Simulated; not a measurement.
# 1T-PdSeTe monolayer in a perpendicular field, part 2 of 2

Wanted: the out-of-plane response of the 1T-PdSeTe monolayer. A positive field points along +c.

Plane-wave DFT, PBE-D3(BJ), built-in PAW.

So far. Step 2 (Relaxation): The lattice constant a goes from 3.880 to 3.829 Å.

**3. Single point, field 0**

A sawtooth potential applies the field, turning back in the middle of the vacuum. With the dipole correction the typed value is the field outside the slab. The induced dipole is small, so the SCF threshold is tight.

The cell differs from the one that the last finished run ended in (c 35.961 → 20.736 Å).

Contents of input.yaml:

```yaml
crystal:
  lattice:
    - [3.8293061232, 0.0, 0.0]
    - [-1.9146530616, 3.3162763815, 0.0]
    - [0.0, 0.0, 20.7361503679]
  atoms:
    - { symbol: Te, position: [0.6666666667, 0.3333333333, 0.4340246304] }
    - { symbol: Pd, position: [0.0, 0.0, 0.5035905314] }
    - { symbol: Se, position: [0.3333333333, 0.6666666667, 0.5659753696] }
kpoints:
  mp_grid: { grid: [12, 12, 1] }
  band_path:
    path: [[0, 0, 0], [0.5, 0, 0], [0.33333333, 0.33333333, 0], [0, 0, 0]]
    npoints: 16
hamiltonian:
  xc: pbe
  dispersion: d3bj
scf:
  occupations: { method: fermi_dirac, width: 0.02585 }
  convergence: { dr2_threshold: 1.0e-10 }
efield:
  axis: 3
  dipole_correction: true
  ramp_position: 0.97
  ramp_width: 0.06
  amplitude: 0
output:
  dos: { projected: true, e_range: [-6, 5] }
  write_potential: true
  write_density: true
  volumetric_format: npy
  elf: true
```

On the command line:

```sh
dft run input.yaml --threads 2 --pin off --max-ram 3072MiB --backend cpu --events-out ev --progress --plain --runs-dir out
```

Numbers of over 12 decimals in the logs are rounded to 6 here.

Log:

```text
[...]
Crystal: 3 atoms, lattice volume = 263.329 Å³
Basis set: ecut = 420 eV, 5157 PW (Γ)
Bands: 30, of which v1, the nominal top of the filled ones, is band 25 counted from 1 (24 counted from 0)
Symmetry: 6 space group operations
[...]
k-points: 19 of 144 (time reversal used)
[...]
SCF iter   1: F=—  HF=-19423.489513 eV  |F-HF|=—  |Δ(HF+E_count)|=         —  Δρ=2.47e-3  dr2=2.91e-2  ethr=1.77e-3  p=-0.056 e·Å  D=-3.84e-2 V/Å  ΔV_dip=0.80 eV  dr2_dipole=1.92e-4  V_vac-E_F(+/−)=5.22/4.43 eV  ⟨swp⟩=9.9  Hψ=2972  notcnv=0
efield: sawtooth ramp at fractional position 0.9700 (set: `efield.ramp_position`, or a place that a band, a saddle search or an elastic batch's reference lends), width 0.0600; the density the first Hamiltonian is built on has a dipole p = -0.056 e·Å; the dipole correction subtracts the counter field D = -3.84e-2 V/Å, which shifts the + side's vacuum level by +0.80 eV against the − side's; the planar-averaged density in the ramp window peaks in size at 8.6e-6 e/Å³
[...]
SCF iter   2: F=—  HF=-19423.491255 eV  |F-HF|=—  |Δ(HF+E_count)|=   1.74e-3  Δρ=2.80e-3  dr2=3.64e-2  ethr=5.82e-5  p=-0.061 e·Å  D=-4.16e-2 V/Å  ΔV_dip=0.86 eV  dr2_dipole=8.08e-4  V_vac-E_F(+/−)=5.30/4.43 eV  ⟨swp⟩=3.6  Hψ=1323  notcnv=0  defer=7
[...]
SCF iter  11: F=-19423.486444 eV  HF=-19423.486444 eV  |F-HF|=6.91e-11  |Δ(HF+E_count)|=  5.42e-10  Δρ=1.30e-7  dr2=7.50e-11  ethr=1.00e-12  p=-0.056 e·Å  D=-3.84e-2 V/Å  ΔV_dip=0.80 eV  dr2_dipole=1.09e-12  V_vac-E_F(+/−)=5.18/4.39 eV  ⟨swp⟩=6.9  Hψ=1876  notcnv=0
SCF 1 converged in 11 iterations: F = -19423.486444 eV  dr2 = 7.50e-11
[...]
NSCF: frozen V_eff on 49 k-points
efield: sawtooth ramp at fractional position 0.9700 (kept from the solve that this one continues, or follows in the run), width 0.0600; the density the first Hamiltonian is built on has a dipole p = -0.056 e·Å; the dipole correction subtracts the counter field D = -3.84e-2 V/Å, which shifts the + side's vacuum level by +0.80 eV against the − side's; the planar-averaged density in the ramp window peaks in size at 7.5e-6 e/Å³
WARN: The output density's exchange-correlation potential varies sharply where the density is thin. Do not read a vacuum level from v_tot or v_xc, or from such a field of the output density. On a cell that repeats whose density bears no net charge and no dipole along the vacuum's axis use v_es (v_loc + v_h of the components); under efield.dipole_correction with no amplitude use v_es + v_field, which holds any externa [...]
SCF converged after 11 iterations
Free energy (F): -19423.486444 eV
[...]
Internal energy: -19423.486421 eV  (E = F + TS)
E sigma→0 (E₀):  -19423.486433 eV
Entropy (-TS):   -0.000022 eV (-0.007 meV/atom)
Fermi energy:    -0.412311 eV
Dipole field:    D = -0.038407 V/Å  (p = -0.055892 e·Å, saw-weighted, corrected)
Work function:   Φ+ = 5.1846 eV   Φ− = 4.3882 eV
Levels:          The Fermi level and band energies are counted from a zero that moves with the ramp; work functions are not
[...]
--- Band table (eV; the first three rows and the last of 19) ---
  k-point 0: bands = [... 21 lower, -2.5474, -1.3623, -0.5813, -0.5813, 1.4222, 1.4222, 3.2568, 4.1931, ... 1 higher]
  k-point 1: bands = [... 21 lower, -2.6102, -1.2833, -0.8500, -0.6480, 0.9554, 1.3311, 3.4140, 4.3396, ... 1 higher]
  k-point 2: bands = [... 21 lower, -2.8345, -1.4783, -0.9835, -0.8792, 0.1090, 1.1687, 3.7545, 4.6131, ... 1 higher]
  k-point 18: bands = [... 21 lower, -3.7557, -3.0191, -2.4712, -2.3273, -0.1945, 0.4970, 4.8967, 5.9767, ... 1 higher]
```

Run time: 16 s. Hardware: 2 threads of Arm Neoverse V1, shared host; peak memory 0.58 GiB.

Numbers from this step:

```
dipole along the normal            : -0.05589 e·Å
gap along the path                 : 0.3672 eV
smallest direct gap along the path : 0.8385 eV
step between the vacuum levels     : 0.7964 eV
ionisation energy, upper face      : 5.354 eV
electron affinity, upper face      : 4.986 eV
ionisation energy, lower face      : 4.557 eV
gap, the smaller of path and mesh  : 0.3672 eV
```

Running mean over a fixed 2.7 Å (it still follows the layers) of the planar mean; the ramp of the sawtooth is left out. Electron's electrostatic potential energy less the Fermi level against z:

```
z (Å)  electron's electrostatic potential energy less the Fermi level (eV)
 2.88                                                                 4.39
 3.31                                                                 4.39
 3.74                                                                 4.39
 4.03                                                                 4.39
 4.46                                                                 4.39
 4.90                                                                 4.38
 5.33                                                                 4.37
 5.76                                                                 4.34
 6.05                                                                 4.29
 6.48                                                                 4.07
 6.91                                                                 3.36
 7.34                                                                 2.31
 7.78                                                                 1.60
 8.21                                                                0.474
 8.50                                                               -0.648
 8.93                                                                -2.54
 9.36                                                                -4.35
 9.79                                                                -5.26
10.22                                                                -5.68
10.51                                                                -5.99
10.94                                                                -5.84
11.38                                                                -4.58
11.81                                                                -2.56
12.24                                                               -0.428
12.53                                                                0.826
12.96                                                                 2.32
13.39                                                                 3.55
13.82                                                                 4.56
14.26                                                                 5.01
14.69                                                                 5.13
14.98                                                                 5.16
15.41                                                                 5.18
15.84                                                                 5.18
16.27                                                                 5.18
16.70                                                                 5.18
16.99                                                                 5.18
17.42                                                                 5.18
17.86                                                                 5.18
```

The density of states has structure finer than the step of the table below, so its rows give means over 0.25 eV, whole bins alone (the curve runs from -6 to 2.19 eV). Peaks (eV: height): -5.260: 14.3, -5.010: 19.3, -4.430: 8.47, -4.040: 11.6, -3.680: 6.70, -2.090: 7.44, 1.060: 7.02.

The density of states by energy, zero at the Fermi level of the run, which the smearing sets inside the gap; means over each step:

energy (eV), density of states (states/eV a cell) and a bar:
```
    -5.75        1.4 #####
    -5.50        2.4 #########
    -5.25        4.2 ################
    -5.00        7.8 ##############################
    -4.75        3.3 #############
    -4.50        4.4 #################
    -4.25        2.6 ##########
    -4.00        5.8 ######################
    -3.75        4.9 ###################
    -3.50        1.9 #######
    -3.25        1.9 #######
    -3.00        3.7 ##############
    -2.75        4.6 ##################
    -2.50        1.8 #######
    -2.25        1.9 #######
    -2.00        3.9 ###############
    -1.75        3.1 ############
    -1.50        2.8 ###########
    -1.25        2.2 ########
    -1.00        2.3 #########
    -0.75        1.8 #######
    -0.50        1.9 #######
    -0.25        0.5 ##
     0.00        0.0 
     0.25        1.4 #####
     0.50        3.5 ##############
     0.75        1.7 ######
     1.00        4.1 ################
     1.25        3.0 ############
     1.50        1.8 #######
     1.75        0.4 ##
     2.00        0.0
```

Projected DOS per atom over height of the atomic layer and energy from the Fermi level. Layers: Te Pd Se from below.

Ten even steps from '_' (0.00 states/eV) to '@' (4.27 states/eV), each cell a mean:
```
______
..____
--..::
::..::
::..::
______
______
..__::
..__::
....::
::..--
::::::
......
::**..
__==__
__**__
..##::
..==..
::==..
::@@--
::::..
______
```
Columns: height of the atomic layer (Å) from 9 to 11.7 (not evenly spaced); rows upwards: energy from the Fermi level (eV) from -5.96 to 2.14.

The electronic bands at the labelled points (eV, zero at the Fermi level of the run, which the smearing sets inside the gap):

```
  point  band 22  band 23  band 24  band 25  band 26  band 27  band 28  band 29
      Γ    -2.14    -0.95    -0.17    -0.17     1.83     1.83     3.67     4.61
halfway    -2.70    -1.58    -0.88    -0.78     0.26     1.49     4.55     5.02
      M    -3.20    -2.67    -2.06    -1.84     1.08     1.49     4.01     5.22
halfway    -3.18    -2.99    -1.99    -1.71     0.57     1.08     4.81     6.34
      K    -3.34    -2.61    -2.06    -1.92     0.22     0.91     5.31     6.39
halfway    -2.84    -1.67    -1.60    -0.60     0.57     0.80     4.83     5.60
      Γ    -2.14    -0.95    -0.17    -0.17     1.83     1.83     3.67     4.61
```

Electrostatic potential energy in the ca plane at fractional y = 0.000, with atoms of Pd within 0.2 Å of it. With pseudopotentials it is smooth inside the atoms' cores, unlike the true potential.

Ten even steps from '0' (-30 eV) to '9' (5 eV), each cell a mean:
```
99999999999999999830000589999999999999999999
99999999999999999862003799999999999999999999
99999999999999988887667889999999999999999999
99999999999999877778888888999999999999999999
99999999999999875678998778899999999999999999
99999999999999876678998878999999999999999999
99999999999999887788888888999999999999999999
99999999999999998875236899999999999999999999
99999999999999999840001689999999999999999999
99999999999999999820000589999999999999999999
```
Columns run along c (16.0 Å, from fractional 0.15 to 0.92 of the cell; values clipped at the 3rd and 97th percentile), rows up along a (3.8 Å). Atoms in or near the plane, at fractional coordinates: Pd at (0.50, 0.00).

ELF in the ca plane at fractional y = 0.000, with atoms of Pd within 0.2 Å of it. It is the smooth field of the valence electrons, not physical close to the nuclei.

Ten even steps from '0' (0.00) to '9' (0.70), each cell a mean:
```
00000000000000012357667421000000000000000000
00000000000001234335764332100000000000000000
00000000000124567653333565431000000000000000
00000000001357987764235788863100000000000000
00000000002479987764236899985210000000000000
00000000001468987764236899974210000000000000
00000000000246787764224677642100000000000000
00000000000012355534553344210000000000000000
00000000000000123346776321100000000000000000
00000000000000012367458521000000000000000000
```
Columns run along c (16.0 Å, from fractional 0.15 to 0.92 of the cell), rows up along a (3.8 Å). Atoms in or near the plane, at fractional coordinates: Pd at (0.50, 0.00).

Valence density in the ca plane at fractional y = 0.000, with atoms of Pd within 0.2 Å of it. It is the smooth field of the valence electrons, not physical close to the nuclei.

Ten steps, logarithmic in the rise over the least value, from '0' (0 e/Å³) to '9' (13 e/Å³), each cell a mean:
```
00000000000000000000125899731000000000000000
00000000000000000001123676421000000000000000
00000000000000000011222333221100000000000000
00000000000000000112222222222110000000000000
00000000000000000112222111222210000000000000
00000000000000000112222211222210000000000000
00000000000000000011222222222110000000000000
00000000000000000001123454321100000000000000
00000000000000000001124788631000000000000000
00000000000000000000126999731000000000000000
```
Columns run along c (16.0 Å, from fractional 0.08 to 0.85 of the cell), rows up along a (3.8 Å). Atoms in or near the plane, at fractional coordinates: Pd at (0.50, 0.00).

The gap is 0.37 eV, with the valence edge 5.35 eV and the conduction edge 4.99 eV under the upper vacuum level. Spin-orbit coupling, left out in this run, matters for the bands of elements this heavy.

**4. Atoms held, field 0.1 V/Å**

input.yaml: that of step 3 with these lines changed.

```diff
@@ -25,5 +25,4 @@
   ramp_width: 0.06
-  amplitude: 0
+  amplitude: 0.1
 output:
-  dos: { projected: true, e_range: [-6, 5] }
   write_potential: true
@@ -31,2 +30 @@
   volumetric_format: npy
-  elf: true
```

Log:

```text
[...]
Crystal: 3 atoms, lattice volume = 263.329 Å³
Basis set: ecut = 420 eV, 5157 PW (Γ)
Bands: 30, of which v1, the nominal top of the filled ones, is band 25 counted from 1 (24 counted from 0)
Symmetry: 6 space group operations
[...]
k-points: 19 of 144 (time reversal used)
[...]
k-point 0: bands = [... 21 lower, -2.5645, -1.3678, -0.5912, -0.5912, 1.4104, 1.4104, 3.0728, 4.0066, ... 1 higher]
  k-point 1: bands = [... 21 lower, -2.6259, -1.2922, -0.8581, -0.6578, 0.9437, 1.3194, 3.2088, 4.2045, ... 1 higher]
  k-point 2: bands = [... 21 lower, -2.8475, -1.4924, -0.9899, -0.8893, 0.0977, 1.1570, 3.5275, 4.5876, ... 1 higher]
  k-point 18: bands = [... 21 lower, -3.7665, -3.0284, -2.4851, -2.3357, -0.2057, 0.4858, 4.8642, 5.9229, ... 1 higher]
[key lines of the parts left out:]
SCF converged after 12 iterations
Free energy (F): -19423.482715 eV
Fermi energy:    -0.422677 eV
Dipole field:    D = -0.012834 V/Å  (p = -0.018677 e·Å, saw-weighted, corrected)
```

The job ended after 17 s (2 threads; peak memory 0.53 GiB; 34 s of CPU time).

The dipole is -0.0187 e·Å, 0.0372 e·Å from its value without field, and the gap 0.366 eV.

**5. Single point, field -0.1 V/Å**

input.yaml: that of step 4 with these lines changed.

```diff
@@ -25,3 +25,3 @@
   ramp_width: 0.06
-  amplitude: 0.1
+  amplitude: -0.1
 output:
```

Log:

```text
[...]
Crystal: 3 atoms, lattice volume = 263.329 Å³
Basis set: ecut = 420 eV, 5157 PW (Γ)
Bands: 30, of which v1, the nominal top of the filled ones, is band 25 counted from 1 (24 counted from 0)
Symmetry: 6 space group operations
[...]
k-points: 19 of 144 (time reversal used)
[...]
k-point 0: bands = [... 21 lower, -2.5319, -1.3582, -0.5729, -0.5729, 1.4326, 1.4326, 3.3907, 4.0618, ... 1 higher]
  k-point 1: bands = [... 21 lower, -2.5961, -1.2759, -0.8431, -0.6395, 0.9658, 1.3416, 3.5711, 4.1607, ... 1 higher]
  k-point 2: bands = [... 21 lower, -2.8229, -1.4657, -0.9785, -0.8706, 0.1188, 1.1790, 3.9409, 4.4111, ... 1 higher]
  k-point 18: bands = [... 21 lower, -3.7462, -3.0111, -2.4586, -2.3203, -0.1846, 0.5068, 4.9262, 6.0246, ... 1 higher]
[key lines of the parts left out:]
SCF converged after 12 iterations
Free energy (F): -19423.493892 eV
Fermi energy:    -0.403318 eV
Dipole field:    D = -0.063958 V/Å  (p = -0.093075 e·Å, saw-weighted, corrected)
```

It took 17 s on 2 threads; peak memory 0.53 GiB.

The dipole is -0.0931 e·Å, -0.0372 e·Å from its value without field, and the gap 0.368 eV.

**6. Response, atoms held**

This step: plane-wave DFT, PBE-D3(BJ), built-in PAW; response to a field along the normal, atoms held.

The dipoles give the slope, and the difference of two potentials shows where the field is screened.

This step gave:

| Quantity | Value |
| --- | --- |
| equivalent conductor thickness p/(ε₀AE) | 5.301 Å |
| distance between the outer atoms | 2.736 Å |

Dipole of the cell against applied field:

```
applied field (V/Å)  dipole of the cell (e·Å)
            -0.1000                   -0.0931
             0.0000                   -0.0559
             0.1000                   -0.0187
```

Local field over the applied field, running mean. From the potentials at -0.1 and 0.1 V/Å; running mean over 2.5 Å. The local field over applied field by z:

z (Å), local field over applied field and a bar:
```
     4.03      0.998 ##############################
     4.32      0.997 ##############################
     4.75      0.992 ##############################
     5.04      0.987 ##############################
     5.47      0.971 #############################
     5.76      0.952 #############################
     6.05      0.922 ############################
     6.48      0.849 #########################
     6.77      0.777 #######################
     7.06      0.689 #####################
     7.49      0.544 ################
     7.78      0.443 #############
     8.21      0.297 #########
     8.50      0.209 ######
     8.78      0.134 ####
     9.22      0.056 ##
     9.50      0.027 #
     9.79      0.010 
    10.22      0.000 
    10.51      0.003 
    10.94      0.023 #
    11.23      0.051 ##
    11.52      0.095 ###
    11.95      0.199 ######
    12.24      0.287 #########
    12.53      0.384 ############
    12.96      0.537 ################
    13.25      0.637 ###################
    13.68      0.775 #######################
    13.97      0.850 ##########################
    14.26      0.905 ###########################
    14.69      0.956 #############################
    14.98      0.974 #############################
    15.26      0.985 ##############################
    15.70      0.994 ##############################
    15.98      0.996 ##############################
    16.42      0.999 ##############################
    16.70      0.999 ##############################
```

Electrons, planar mean, per unit field. Table of induced electron density by z:

```
z (Å)  induced electron density (e/Å³ per V/Å)
  4.5                                   2.2e-5
  5.0                                   5.9e-5
  5.5                                   1.5e-4
  6.0                                   3.7e-4
  6.5                                   8.4e-4
  7.0                                  0.00178
  7.5                                  0.00301
  8.0                                  0.00287
  8.5                                  0.00107
  9.0                                   6.8e-4
  9.5                                   3.5e-4
 10.0                                  -8.9e-6
 10.5                                  -2.4e-4
 11.0                                  -1.6e-4
 11.5                                  -5.9e-4
 12.0                                 -0.00122
 12.5                                 -0.00298
 13.0                                 -0.00311
 13.5                                 -0.00173
 14.0                                  -7.7e-4
 14.5                                  -3.1e-4
 15.0                                  -1.2e-4
 15.5                                  -4.4e-5
 16.0                                  -1.5e-5
 16.5                                  -5.3e-6
```

The smaller of the gaps on the path and on the k-mesh, counted as 0 under 0.03 eV. The gap by applied field:

```
applied field (V/Å)  gap (eV)
            -0.1000     0.368
             0.0000     0.367
             0.1000     0.366
```

By hand: between -0.1 and 0.1 V/Å the dipole changes by 0.07440 e·Å, a slope of 0.3720 e·Å²/V. A perfect conductor of thickness t has p = ε₀AEt, so t = 180.95 × 0.3720 / 12.699 = 5.30 Å (e/ε₀ = 180.95 V·Å, A in Å²).

The induced dipole is that of a conductor 5.30 Å thick.

**7. What came out**

| Item | Value |
| --- | --- |
| gap without field | 0.367 eV |
| ionisation energy, upper face | 5.35 eV |
| electron affinity, upper face | 4.99 eV |
| step between the vacuum levels | 0.796 eV |
| equivalent conductor thickness, atoms held | 5.30 Å |

The induced dipole equals that of a perfect conductor 5.30 Å thick, while the outer atoms lie 2.74 Å apart; an out-of-plane ε follows only once a thickness t is chosen, by 1 − 1/ε = 5.30 Å / t. The two faces differ: the vacuum level above lies 0.80 eV higher than the one below. The gap stays within 0.01 eV of 0.37 eV over the fields run, up to 0.1 V/Å in size. Semilocal functionals give gaps that are too small, and excitons are not included. Spin-orbit coupling is left out, which matters for the bands of elements this heavy.

[Logs are printed without paths, hosts, clocks, repeated set-up lines and the standing remarks that a program may print on its own settings, such as how far it seeks lower states.]

[Hosts, paths, dates, database ids (printed as entryN), source tags and the programs' standing remarks are cut or masked in the printed files.]

[Maps of the electrostatic potential energy from the program leave out the sawtooth potential of an applied field or a dipole correction, so their vacuum need not be flat; planar profiles and work functions include it.]

[The density of states shown here was stored with 400 of the rows of the run's finer table, so its peaks can read low, often by over a quarter, or be missed, and its means over a window can be off by a tenth or more.]
